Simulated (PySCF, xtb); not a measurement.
Sn(H)2(Cl)(OEt) (C₂H₇ClOSn), SMILES [Cl][SnH2][O]CC.

xtb with GFN2-xTB at its own geometry gives an orbital gap of 4.25 eV and a dipole moment of 1.08 D.

Coordinates come from a B3LYP-D3(BJ)/def2-SVP optimisation. The def2 effective core potentials stand for the cores of Sn; spin–orbit coupling is left out. One conformer was computed; it need not be the lowest.

**Question.** What does PySCF with PBE/def2-TZVP give? (Estimate from the structure and the level; the computed values follow.)

**Answer.** gap 4.29 eV (levels -6.30 and -2.01 eV), dipole 1.94 D.
